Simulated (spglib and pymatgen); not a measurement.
```cif
data_Ga2In2O14Zn8
_chemical_formula_sum 'Zn8 In2 Ga2 O14'
_space_group_name_H-M_alt 'P63/mmc'
_space_group_IT_number 194
_space_group_name_Hall '-P 6c 2c'
_cell_length_a 3.32781
_cell_length_b 3.32781
_cell_length_c 33.39609
_cell_angle_alpha 90.000
_cell_angle_beta 90.000
_cell_angle_gamma 120.000
loop_
_atom_site_label
_atom_site_type_symbol
_atom_site_symmetry_multiplicity
_atom_site_Wyckoff_symbol
_atom_site_fract_x
_atom_site_fract_y
_atom_site_fract_z
_atom_site_occupancy
Zn1 Zn 4 f 0.66667 0.33333 0.09220 1
Zn2 Zn 4 e 0.00000 0.00000 0.17110 1
In1 In 2 a 0.00000 0.00000 0.00000 1
Ga1 Ga 2 d 0.66667 0.33333 0.25000 1
O1 O 4 f 0.66667 0.33333 0.03280 1
O2 O 4 e 0.00000 0.00000 0.11110 1
O3 O 4 f 0.66667 0.33333 0.19000 1
O4 O 2 b 0.00000 0.00000 0.25000 1
```

**Question.** Which lines does a powder of this crystal give with Co Kα radiation (λ = 1.79026 Å)?

**Answer.** Simulated powder pattern, Co Kα, λ = 1.79026 Å (kinematic, ideal powder, no thermal factors, no anomalous dispersion; the 30 strongest lines at most, above 1 %, up to 2θ = 90°):

```tsv
2θ (°)	d (Å)	I/Imax (%)	hkl
6.15	16.698	3.6	(0002)
12.31	8.349	6.8	(0004)
18.51	5.566	2.8	(0006)
24.76	4.175	5.0	(0008)
31.09	3.340	8.7	(0 0 0 10)
36.19	2.882	20	(1 0 -1 0)
36.33	2.871	39	(1 0 -1 1)
37.43	2.790	5.2	(1 0 -1 3)
37.52	2.783	35	(0 0 0 12)
38.37	2.724	2.4	(1 0 -1 4)
39.54	2.646	14	(1 0 -1 5)
40.95	2.559	100	(1 0 -1 6)
42.55	2.467	11	(1 0 -1 7)
44.08	2.385	5.7	(0 0 0 14)
48.44	2.182	2.2	(1 0 -1 10)
53.12	2.002	15	(1 0 -1 12)
55.65	1.918	16	(1 0 -1 13)
63.95	1.690	6.9	(1 0 -1 16)
65.09	1.664	43	(1 1 -2 0)
70.03	1.560	26	(1 0 -1 18)
73.24	1.501	8.8	(1 0 -1 19)
73.89	1.489	4.1	(1 1 -2 10)
76.81	1.441	2.2	(2 0 -2 0)
76.89	1.440	4.0	(2 0 -2 1)
77.63	1.428	27	(1 1 -2 12)
79.83	1.395	15	(2 0 -2 6)
80.07	1.392	2.4	(0 0 0 24)
80.92	1.379	2.0	(2 0 -2 7)
81.98	1.365	4.4	(1 1 -2 14)
88.78	1.280	3.4	(2 0 -2 12)
```

The structure is the DFT-relaxed one (GGA, GGA+U or r2SCAN) of Materials Project entry mp-1153970. (spglib and pymatgen; tolerance 0.01 Å.)
